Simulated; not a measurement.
**Stack of 1T-CoBrI under 2H-YCl2, upper layer turned by 180° in a perpendicular field**

Wanted: the out-of-plane response of the stack of 1T-CoBrI under 2H-YCl2, upper layer turned by 180°. A positive field points along +c.

Main program and level: unnamed code; plane-wave DFT, PBE-D3(BJ), built-in PAW.

**1. Set-up**

The cell holds 6 atoms: 1 I, 1 Co, 1 Br, 2 Cl and 1 Y. Its edges and angles: a = 3.713 Å, b = 3.713 Å, c = 50.011 Å, α = 90.0°, β = 90.0°, γ = 120.0°. Regions: layer 1: 1T-CoBrI, 3 atoms (1 I, 1 Co and 1 Br); layer 2: 2H-YCl2, 3 atoms (2 Cl and 1 Y). Vacuum lies along c.

**2. Relaxing the slab**

The starting cell is a guess, so the in-plane lattice and the atoms are relaxed first, with the slab cut off from its images along the normal.

Input file input.yaml:

```yaml
crystal:
  lattice:
    - [3.7125205, 0.0, 0.0]
    - [-1.85626025, 3.2151370651, 0.0]
    - [0.0, 0.0, 50.0109717379]
  atoms:
    - { symbol: I, position: [0.6666666667, 0.3333333333, 0.4049111484] }
    - { symbol: Co, position: [0.0, 0.0, 0.4351159258], spin: 3.0 }
    - { symbol: Br, position: [0.3333333333, 0.6666666667, 0.4581522469] }
    - { symbol: Cl, position: [0.0, 0.0, 0.5211384256] }
    - { symbol: "Y", position: [0.3333333333, 0.6666666667, 0.5581136386], spin: 1.0 }
    - { symbol: Cl, position: [0.0, 0.0, 0.5950888516] }
  periodic: [true, true, false]
magnetization:
  spin_polarized: true
kpoints:
  mp_grid: { grid: [12, 12, 1] }
hamiltonian:
  xc: pbe
  dispersion: d3bj
scf:
  occupations: { method: fermi_dirac, width: 0.05 }
  convergence: { dr2_threshold: 1.0e-09 }
relax:
  f_tol: 0.004
  max_steps: 90
  cell: {}
output:
  write_potential: true
  write_density: true
  volumetric_format: npy
```

Run with:

```
> dft run input.yaml --threads 4 --pin off --max-ram 12288MiB --backend cpu --events-out ev --progress --plain --runs-dir out
```

Numbers of over 12 decimals in the logs are rounded to 6 here.

The program printed:

```text
Warning: relax.cell: scf.convergence.dr2_threshold = 1e-9 eV is looser than the 1.57613513588e-10 eV advised for a relaxation that steers and ends on the stress (1e-10 eV for each atom of the cell: 6, times the square of relax.cell.stress_2d_tol = 0.05 N/m over 19.5 Å (the atoms' height at the walk's start and 5 Å past either face), 2.563e-2 GPa, over a crystal's default 0.05). What an SCF threshold leaves in a stress goes as its square root, and in the free energy as the threshold itself, and one threshold admits the most on a small cell: [figures from the program's tests cut] Set scf.convergence.dr2_threshold to 1.57613513588e-10 eV or tighter. [rest of the remark cut]
Engine: dft, x86_64-unknown-linux-gnu
Pseudopotentials: kind: paw
Pseudopotential: I, paw, valence charge 17, recommended cutoff 420 eV (normal), I.paw
Pseudopotential: Co, paw, valence charge 17, recommended cutoff 420 eV (normal), Co.paw
Pseudopotential: Br, paw, valence charge 7, recommended cutoff 420 eV (normal), Br.paw
Pseudopotential: Cl, paw, valence charge 7, recommended cutoff 420 eV (normal), Cl.paw
Pseudopotential: Y, paw, valence charge 11, recommended cutoff 420 eV (normal), Y.paw
Functional definition: PBE
  parameter kappa = 0.804
  parameter beta = 0.066725
  exchange = pbe_x(kappa = kappa, mu = beta*pi^2/3)
  correlation = pbe_c(beta = beta)
Crystal: 6 atoms, lattice volume = 596.944 Å³
Basis set: ecut = 420 eV, 11699 PW (Γ), exchange–correlation on 50×50×720 points (8 copies of the dense FFT grid, shifted against one another)
Bands: 42, of which v1, the nominal top of the filled ones, is band 33 counted from 1 (32 counted from 0)
Symmetry: 6 space group operations
Space group: P3m1 (ITA 156), of the structure as read, at distance tolerance 8.4e-5 Å
Magnetic group: BNS 156.49 (UNI 1279), of the structure as read, at distance tolerance 8.4e-5 Å
k-points: 19 of 144 (time reversal used)
Non-local potential: I, projectors of the file, l = 0: 2, l = 1: 2, l = 2: 2, l = 3: 2
Non-local potential: Co, projectors of the file, l = 0: 3, l = 1: 2, l = 2: 3, l = 3: 1
Non-local potential: Br, projectors of the file, l = 0: 2, l = 1: 2, l = 2: 2
Non-local potential: Cl, projectors of the file, l = 0: 2, l = 1: 2, l = 2: 2
Non-local potential: Y, projectors of the file, l = 0: 3, l = 1: 2, l = 2: 2, l = 3: 1
PAW form: soft (Blöchl's): semilocal exchange-correlation on the pseudo side does not see the compensation charge
PAW one-centre angular grid: I, 590 points (default); XC on 64 Gauss nodes
PAW one-centre angular grid: Co, 590 points (default); XC on 64 Gauss nodes
PAW one-centre angular grid: Br, 110 points (default); XC on 64 Gauss nodes
PAW one-centre angular grid: Cl, 110 points (default); XC on 64 Gauss nodes
PAW one-centre angular grid: Y, 590 points (default); XC on 64 Gauss nodes
Starting moments: Σ|m| = 4 μB on 2 of 6 sites
Initial wavefunctions: pseudopotential atomic-orbital guess
Functional: x = pbe(κ = 0.804, μ = 0.219515), c = pbe(β = 0.066725)
iter 1 solved again at ethr=1.88e-3 eV; its pass at ethr=3.10e-3 eV (dr2=1.24e0 eV) is discarded
SCF iter   1: F=—  HF=-21435.893844 eV  |F-HF|=—  |Δ(HF+E_count)|=         —  Δρ=1.07e-2 (↑6.71e-3 ↓1.07e-2)  dr2=1.25e0  dr2_m=1.97e-1  M=3.853 μB ∫|m|=3.871 μB  β_m=0.30  ethr=1.88e-3  ⟨swp⟩=1.3  Hψ=14574  notcnv=0
Mixer restart at iter 1: flushing history
preconditioner: auto → LDOS  [metal: Δε(μ)=0.028 eV  Ē_g=9.412 eV  σ=0.050 eV  W_gap=0.14  n_scr=30 (ndim 8)  ℏωp=9.6 eV  f_vac=0.733  D(μ)=6.68/eV (n_scr^D=22)]
spin=Collinear: LDOS preconditioning applied to the charge; magnetization (m = ρ↑ − ρ↓) channel mixes plain (no charge-response kernel on spin).
SCF iter   2: F=—  HF=-21436.403248 eV  |F-HF|=—  |Δ(HF+E_count)|=   5.09e-1  Δρ=7.35e-3 (↑5.31e-3 ↓7.35e-3)  dr2=4.40e-1  dr2_m=1.40e-1  M=3.857 μB ∫|m|=3.876 μB  β_m=0.49  ethr=1.88e-3  ⟨swp⟩=3.9  Hψ=2803  notcnv=0
SCF iter   3: F=—  HF=-21437.126711 eV  |F-HF|=—  |Δ(HF+E_count)|=   7.23e-1  Δρ=5.76e-3 (↑5.76e-3 ↓3.83e-3)  dr2=1.24e-1  dr2_m=1.04e-1  M=3.708 μB ∫|m|=3.743 μB  β_m=0.74  ethr=6.67e-4  ⟨swp⟩=4.1  Hψ=4108  notcnv=0  defer=69
SCF iter   4: F=—  HF=-21437.433798 eV  |F-HF|=—  |Δ(HF+E_count)|=         —  Δρ=1.69e-2 (↑1.23e-2 ↓1.69e-2)  dr2=2.29e-1  dr2_m=1.14e0  M=2.707 μB ∫|m|=2.833 μB  β_m=0.74  ethr=1.88e-4  ⟨swp⟩=3.7  Hψ=3346  notcnv=0  defer=72
SCF iter   5: F=—  HF=-21437.508208 eV  |F-HF|=—  |Δ(HF+E_count)|=   7.44e-2  Δρ=1.21e-2 (↑1.15e-2 ↓1.21e-2)  dr2=1.27e-1  dr2_m=7.34e-1  M=2.197 μB ∫|m|=2.361 μB  β_m=0.35  ethr=1.88e-4  ⟨swp⟩=3.6  Hψ=3600  notcnv=0  defer=74
SCF iter   6: F=—  HF=-21437.512367 eV  |F-HF|=—  |Δ(HF+E_count)|=   4.16e-3  Δρ=6.96e-3 (↑6.84e-3 ↓6.96e-3)  dr2=1.57e-1  dr2_m=2.46e-1  M=2.011 μB ∫|m|=2.145 μB  β_m=0.68  ethr=1.88e-4  ⟨swp⟩=4.0  Hψ=3348  notcnv=0  defer=79
SCF iter   7: F=—  HF=-21437.563249 eV  |F-HF|=—  |Δ(HF+E_count)|=   5.09e-2  Δρ=1.05e-2 (↑9.70e-3 ↓1.05e-2)  dr2=5.31e-1  dr2_m=5.31e-1  M=2.000 μB ∫|m|=2.052 μB  β_m=0.49  ethr=1.88e-4  ⟨swp⟩=5.1  Hψ=3925  notcnv=0  defer=74  recentre
SCF iter   8: F=—  HF=-21437.503561 eV  |F-HF|=—  |Δ(HF+E_count)|=   5.97e-2  Δρ=2.72e-3 (↑2.72e-3 ↓2.28e-3)  dr2=3.27e-2  dr2_m=3.17e-2  M=2.002 μB ∫|m|=2.109 μB  β_m=0.64  ethr=1.88e-4  ⟨swp⟩=4.4  Hψ=3739  notcnv=0  defer=76
SCF iter   9: F=—  HF=-21437.500841 eV  |F-HF|=—  |Δ(HF+E_count)|=   2.72e-3  Δρ=1.34e-3 (↑1.29e-3 ↓1.34e-3)  dr2=3.40e-3  dr2_m=8.98e-3  M=2.001 μB ∫|m|=2.100 μB  β_m=0.61  ethr=4.96e-5  ⟨swp⟩=2.4  Hψ=2722  notcnv=0  defer=76
SCF iter  10: F=—  HF=-21437.500570 eV  |F-HF|=—  |Δ(HF+E_count)|=   2.70e-4  Δρ=2.45e-4 (↑2.16e-4 ↓2.45e-4)  dr2=1.24e-4  dr2_m=2.58e-4  M=2.001 μB ∫|m|=2.094 μB  β_m=0.70  ethr=5.16e-6  ⟨swp⟩=2.8  Hψ=2789  notcnv=0  defer=76
SCF iter  11: F=—  HF=-21437.500603 eV  |F-HF|=—  |Δ(HF+E_count)|=   3.30e-5  Δρ=4.03e-5 (↑4.03e-5 ↓2.66e-5)  dr2=1.24e-5  dr2_m=2.31e-6  M=2.001 μB ∫|m|=2.092 μB  β_m=0.67  ethr=1.89e-7  ⟨swp⟩=3.2  Hψ=3431  notcnv=0  defer=76
SCF iter  12: F=—  HF=-21437.500605 eV  |F-HF|=—  |Δ(HF+E_count)|=   1.65e-6  Δρ=1.47e-5 (↑1.47e-5 ↓1.36e-5)  dr2=1.04e-6  dr2_m=8.41e-7  M=2.001 μB ∫|m|=2.092 μB  β_m=0.73  ethr=1.88e-8  ⟨swp⟩=3.0  Hψ=3210  notcnv=0  defer=76
SCF iter  13: F=—  HF=-21437.500606 eV  |F-HF|=—  |Δ(HF+E_count)|=   8.99e-7  Δρ=7.59e-6 (↑4.41e-6 ↓7.59e-6)  dr2=2.80e-7  dr2_m=1.56e-7  M=2.001 μB ∫|m|=2.092 μB  β_m=0.80  ethr=1.58e-9  ⟨swp⟩=3.3  Hψ=3624  notcnv=0  defer=76
[...]
SCF iter   1: F=—  HF=-21437.722676 eV  |F-HF|=—  |Δ(HF+E_count)|=         —  Δρ=1.63e-5 (↑1.63e-5 ↓1.61e-5)  dr2=1.20e-7  dr2_m=1.25e-7  M=2.003 μB ∫|m|=2.122 μB  β_m=0.65  ethr=2.34e-7  ⟨swp⟩=6.1  Hψ=18465  notcnv=0
eigensolver tolerance schedule: the retry pair's looser diagonalisation over-reported the residual by 1279.58 of it (diagonalisation noise at 0.11 of the residual, at the tolerance the schedule requests for it); recorded, not acted on — ethr = c·dr2/N_el stays at c = 1.0e-1
preconditioner: auto → LDOS  [metal: Δε(μ)=0.026 eV  Ē_g=9.095 eV  σ=0.050 eV  W_gap=0.13  n_scr=26 (ndim 8)  ℏωp=9.6 eV  f_vac=0.739  D(μ)=3.52/eV (n_scr^D=16)]
spin=Collinear: LDOS preconditioning applied to the charge; magnetization (m = ρ↑ − ρ↓) channel mixes plain (no charge-response kernel on spin).
SCF iter   2: F=—  HF=-21437.723661 eV  |F-HF|=—  |Δ(HF+E_count)|=   9.85e-4  Δρ=5.73e-6 (↑5.73e-6 ↓5.66e-6)  dr2=1.85e-8  dr2_m=1.54e-8  M=2.003 μB ∫|m|=2.122 μB  β_m=0.64  ethr=1.83e-10  ⟨swp⟩=4.8  Hψ=5489  notcnv=0
SCF iter   3: F=—  HF=-21437.723957 eV  |F-HF|=—  |Δ(HF+E_count)|=   2.96e-4  Δρ=4.23e-7 (↑4.23e-7 ↓3.83e-7)  dr2=2.05e-9  dr2_m=5.30e-11  M=2.003 μB ∫|m|=2.122 μB  β_m=0.58  ethr=2.81e-11  ⟨swp⟩=4.4  Hψ=4164  notcnv=0  defer=1
SCF iter   4: F=—  HF=-21437.723962 eV  |F-HF|=—  |Δ(HF+E_count)|=   4.78e-6  Δρ=2.01e-7 (↑2.01e-7 ↓1.57e-7)  dr2=1.33e-9  dr2_m=7.54e-12  M=2.003 μB ∫|m|=2.122 μB  β_m=0.68  ethr=3.10e-12  ⟨swp⟩=3.5  Hψ=3401  notcnv=0  defer=1
iter 5 met the thresholds in force, and the SCF goes on: an eigenvalue changes by 0.47 meV, over its tolerance of 0.05 meV (output.eigenvalues, Limitations)
SCF iter   5: F=-21437.723962 eV  HF=-21437.723962 eV  |F-HF|=3.46e-8  |Δ(HF+E_count)|=   2.41e-7  Δρ=4.26e-8 (↑4.26e-8 ↓3.52e-8)  dr2=6.00e-11  dr2_m=8.89e-13  M=2.003 μB ∫|m|=2.122 μB  β_m=0.65  ethr=1.52e-12  ⟨swp⟩=19.9  Hψ=11542  notcnv=0
iter 6 met the thresholds in force, and the SCF goes on: an eigenvalue changes by 0.42 meV, over its tolerance of 0.05 meV (output.eigenvalues, Limitations)
SCF iter   6: F=-21437.723962 eV  HF=-21437.723962 eV  |F-HF|=9.72e-9  |Δ(HF+E_count)|=   2.48e-8  Δρ=1.52e-8 (↑1.52e-8 ↓1.24e-8)  dr2=8.70e-12  dr2_m=1.85e-13  M=2.003 μB ∫|m|=2.122 μB  β_m=1.00  ethr=1.00e-12  ⟨swp⟩=7.6  Hψ=8432  notcnv=0
Mixer restart at iter 6: flushing history
SCF iter   7: F=-21437.723962 eV  HF=-21437.723962 eV  |F-HF|=3.06e-10  |Δ(HF+E_count)|=   9.63e-9  Δρ=1.09e-7 (↑8.13e-8 ↓1.09e-7)  dr2=4.58e-10  dr2_m=1.76e-12  M=2.003 μB ∫|m|=2.122 μB  ethr=1.00e-12  ⟨swp⟩=8.0  Hψ=8994  notcnv=0
SCF 8 converged in 7 iterations: F = -21437.723962 eV  dr2 = 4.58e-10
relax step   8: F+E_penalty+E_count = -21437.72396221 eV  Δ(F+E_penalty+E_count) = -1.410e-5 eV  max|allowed force component| = 2.230e-3 eV/Å  Δτ_max = 0.0000 Å  P = -0.000 N/m  Ω = 597.369 Å³  fix = [c, alpha, beta]  reactions: c -0.000 N/m  stress off target by 9.15e-6 N/m on what of the cell is left free  SCF on the basis re-selected at this cell (its energy is not comparable with the rows above)  (7 SCF iters)
basis re-selected at this cell: Δ(F+E_penalty+E_count) = -1.410e-5 eV, ΔP = +0.000 N/m vs the last step (what re-selecting the basis moved, of the pressure what is left beyond the Pulay correction that the steps carried, after the strain that the cell walked since its last selection, with what the two solves' SCF thresholds leave and, on support functions, any second-order correction that the steps lacked; it is no m [...]
WARN: The output density's exchange-correlation potential varies sharply where the density is thin. Do not read a vacuum level from v_tot or v_xc, or from such a field of the output density. On a cell that repeats whose density bears no net charge and no dipole along the vacuum's axis use v_es (v_loc + v_h of the components); under efield.dipole_correction with no amplitude use v_es + v_field, which holds any externa [...]
an SCF from ferrimagnetic starting moments (0.00, -3.00, 0.00, 0.00, 1.00, 0.00 Bohr magnetons, atom by atom) was not made, so that it is not known whether that order lies lower: the deck asks for what bars it, or types moments that do (magnetization.spin_polarized, in the input reference, names some of the keys), or the run goes by scf.lower_state_search: light, the default, which as a rule tries one only behind a c [...]
SCF converged after 7 iterations
an eigenvalue changed by more than its tolerance at an iteration that met the thresholds in force, so the SCF went on 2 times, its first undamped step at iteration 6: the last check found none over its tolerance
Magnetization: 2.0032 μB (34.0016 up, 31.9984 down)
Absolute magnetization: 2.1208 μB (∫|ρ↑−ρ↓|, with the PAW one-centre terms)
Spin contamination: 0.0575 ħ² per cell (⟨S²⟩ above its minimum at these occupations)
Per-site moments (μB) at R_I (Å): [(-0.00739359, 1.072408), (0.983297, 1.044690), (0.029894, 1.044690), (0.027289, 1.124215), (0.319809, 1.124215), (0.025238, 1.133153)]
Free energy (F): -21437.723962 eV
Harris-Foulkes:  -21437.723962 eV  (|F-HF|=3.06e-10)
Internal energy: -21437.695701 eV  (E = F + TS)
E sigma→0 (E₀):  -21437.709832 eV
Entropy (-TS):   -0.028261 eV (-4.710 meV/atom)
Fermi energy:    -4.283922 eV
--- Per-component energies (eV) ---
  E_band       = -1745.946952
  E_kinetic    = 1403.308448
  E_local      = -293986.345340  (includes V_loc(G=0)·N_el)
  E_nonlocal   = 550.813950
  E_hartree    = 146069.074650
  E_xc         = -938.330881
  E_vxc        = -879.557014  (∫ρ·V_xc dr)
  E_paw        = -12727.464233  (= ΣΔE_a)
  E_vpaw       = -972.318235  (= ΣTr[D̂ρ^β])
  E_aug_tail   = 0.000264  (compensation charges beyond the density's cutoff)
  E_ewald      = 138192.711918
  E_disp       = -1.464476  (pairwise vdW)
  E_smearing   = -0.028261  (= −TS)
  E_closure    = -0.000000  (closes the sum)
  Σ components = -21437.723962   (vs F -21437.723962, Δ=0.00e0)
--- Forces (eV/Å), atoms counted from 1 ---
  atom   1  I      0.00000000     0.00000000    -0.00018619
  atom   2  Co    -0.00000000     0.00000000     0.00069533
  atom   3  Br     0.00000000    -0.00000000     0.00061005
  atom   4  Cl     0.00000000    -0.00000000    -0.00223066
  atom   5  Y      0.00000000    -0.00000000     0.00195217
  atom   6  Cl     0.00000000    -0.00000000    -0.00084468
  max |Σ_I F_I| component: 3.97e-6 eV/Å
--- 2D stress c σ (N/m, compression-positive) ---
       -0.000009      -0.000000      -0.000000
        0.000000      -0.000009      -0.000000
       -0.000000      -0.000000      -0.000000
  P = ½ c Tr σ = -0.0000 N/m
--- Band table (eV; the first three rows and the last of 38) ---
  k-point 0 ↑: bands = [... 29 lower, -5.6740, -5.6740, -5.3049, -4.1193, -3.7009, -3.7009, -2.7688, -2.7217, ... 5 higher]
  k-point 1 ↑: bands = [... 29 lower, -5.6039, -5.4394, -5.1754, -4.2169, -3.9921, -3.7757, -2.6998, -2.6474, ... 5 higher]
  k-point 2 ↑: bands = [... 29 lower, -5.6260, -5.2337, -5.0605, -4.5334, -4.4260, -3.9298, -2.5391, -2.4160, ... 5 higher]
  k-point 18 ↓: bands = [... 29 lower, -4.9492, -4.6881, -4.6075, -3.4247, -3.1033, -3.0587, -1.5008, -0.8526, ... 5 higher]
  the weakly bound empty levels are not read free of the cell's end (no_gap_told)
--- Relaxed structure (7 steps of the walk, 7 accepted, 1 SCFs on fresh bases) ---
  F+E_penalty+E_count = -21437.72396221 eV   max|allowed force component| = 2.230e-3 eV/Å   (the final SCF, on the basis selected at the relaxed cell)
  cell:  # Å, volume = 597.3687 Å³
    - [3.713841, 0, 0]
    - [-1.856920, 3.216280, 0]
    - [0, 0, 50.0109717379]
  atoms:
    - { symbol: I, position: [0.666667, 0.333333, 0.405022] }
    - { symbol: Co, position: [-1.2683724108487116e-17, -1.850371707924007e-17, 0.434418] }
    - { symbol: Br, position: [0.333333, 0.666667, 0.461367] }
    - { symbol: Cl, position: [-1.1224891253732407e-17, -1.8503717079240046e-17, 0.523367] }
    - { symbol: Y, position: [0.333333, 0.666667, 0.557005] }
    - { symbol: Cl, position: [-1.4204129935139117e-17, -1.8503717079240046e-17, 0.591341] }
```

The job ended after 3.1 min (4 threads of Intel Xeon Platinum 8488C (Sapphire Rapids), shared host; peak memory 1.6 GiB; 12 min of CPU time).

Relaxation path:

```tsv
step	energy less that of the first step (eV)	largest force component (eV/Å)	volume (Å³)
1	0.0000	1.0137	596.94
2	-0.1814	0.4158	593.43
3	-0.2104	0.2774	593.31
4	-0.2185	0.1894	597.24
5	-0.2226	0.0709	597.11
6	-0.2233	0.0063	597.37
7	-0.2233	0.0022	597.37
8*	-0.2234	0.0022	597.37
```

Relaxation steps marked * repeat the geometry before them on a plane-wave basis chosen anew for their cell, so energy and pressure can jump there.

The run keeps the 6 symmetry operations that it works with, so distortions that break them were not tested.

```tsv
cell as run	before	after	change
a (Å)	3.713	3.714	+0.0 %
b (Å)	3.713	3.714	+0.0 %
```

The atoms that moved most (Å, along periodic axes as changes of fractional coordinates times the final cell, across vacuum about the mean position):

```tsv
atom	dx	dy	dz	length
Cl6	0.000	0.000	-0.187	0.187
Br3	0.000	0.000	0.161	0.161
Cl4	0.000	0.000	0.111	0.111
Y5	0.000	0.000	-0.055	0.055
Co2	0.000	0.000	-0.035	0.035
I1	0.000	0.000	0.006	0.006
```

Final coordinates:

```cif
data_structure
_symmetry_space_group_name_H-M 'P 1'
_symmetry_Int_Tables_number 1
_cell_length_a 3.7138
_cell_length_b 3.7138
_cell_length_c 50.0110
_cell_angle_alpha 90.000
_cell_angle_beta 90.000
_cell_angle_gamma 120.000
_cell_volume 597.37
loop_
_atom_site_label
_atom_site_type_symbol
_atom_site_fract_x
_atom_site_fract_y
_atom_site_fract_z
_atom_site_occupancy
I1 I 0.66667 0.33333 0.40502 1
Co2 Co 0.00000 0.00000 0.43442 1
Br3 Br 0.33333 0.66667 0.46137 1
Cl4 Cl 0.00000 0.00000 0.52337 1
Y5 Y 0.33333 0.66667 0.55701 1
Cl6 Cl 0.00000 0.00000 0.59134 1
```

This step gave:

* energy at zero smearing: -21437.7098 eV
* total moment: 2.003 μB
* site moments: -0.007394, 0.9833, 0.02989, 0.02729, 0.3198, 0.02524 μB

Site moment by atom:

```tsv
atom	site moment (μB)
I1	-0.007
Co2	0.983
Br3	0.030
Cl4	0.027
Y5	0.320
Cl6	0.025
```

The lattice constant a goes from 3.713 to 3.714 Å.

[end of part 1 of 4]

[Logs are printed without paths, hosts, clocks, repeated set-up lines and the standing remarks that a program may print on its own settings, such as how far it seeks lower states.]

[Hosts, paths, dates, database ids (printed as entryN), source tags and the programs' standing remarks are cut or masked in the printed files.]

[Maps of the electrostatic potential energy from the program leave out the sawtooth potential of an applied field or a dipole correction, so their vacuum need not be flat; planar profiles and work functions include it.]
